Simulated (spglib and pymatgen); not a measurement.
# Ce₂SnSe₄ structure problem

The cell below is in an arbitrary setting: basis, origin, orientation and order of atoms are not standard.

```
Ce2SnSe4
1.0
   11.50910     3.36479    -2.62128
  -16.34349     2.18281   -11.48364
   11.16436     6.66976     0.10750
Ce Se Sn
8 16 4
Direct
  0.89633   0.58985   0.73300
  0.39633   0.89777   0.04092
  0.73034   0.59670   0.23985
  0.23034   0.89092   0.53407
  0.18861   0.39777   0.04092
  0.35460   0.39092   0.53407
  0.85460   0.09670   0.23985
  0.68861   0.08985   0.73300
  0.34957   0.08419   0.22734
  0.05853   0.19002   0.33317
  0.63427   0.00535   0.14850
  0.73537   0.90343   0.54658
  0.77475   0.28179   0.92494
  0.45067   0.98227   0.62542
  0.31019   0.70583   0.84898
  0.23537   0.58419   0.22734
  0.52641   0.69002   0.33317
  0.13427   0.48227   0.62542
  0.84957   0.40343   0.54658
  0.27475   0.20583   0.84898
  0.02641   0.79760   0.44075
  0.95067   0.50535   0.14850
  0.55853   0.29760   0.44075
  0.81019   0.78179   0.92494
  0.02894   0.83194   0.97509
  0.05600   0.15568   0.79883
  0.55600   0.33194   0.97509
  0.52894   0.65568   0.79883
```

Question: Find the space group, the conventional cell and the occupied Wyckoff positions.

Answer: Orthorhombic, point group mmm, Pearson symbol oP28; the primitive cell holds 28 atoms. Sites, in one of the equivalent choices of origin:

Space group Pnma (No. 62); a = 12.2741 Å, b = 4.2998 Å, c = 15.3169 Å, α = 90.00°, β = 90.00°, γ = 90.00°

```
atom  site  symmetry       x       y       z
----  ----  --------  ------  ------  ------
Ce      4c       .m.  0.1039  0.2500  0.5960
Ce      4c       .m.  0.0621  0.2500  0.1029
Sn      4c       .m.  0.2365  0.2500  0.8381
Se      4c       .m.  0.0571  0.2500  0.4096
Se      4c       .m.  0.0177  0.2500  0.7880
Se      4c       .m.  0.3418  0.2500  0.4885
Se      4c       .m.  0.2661  0.2500  0.1962
```

Structure: Materials Project mp-1006368, relaxed with DFT. Analysis: spglib and pymatgen, 0.01 Å.
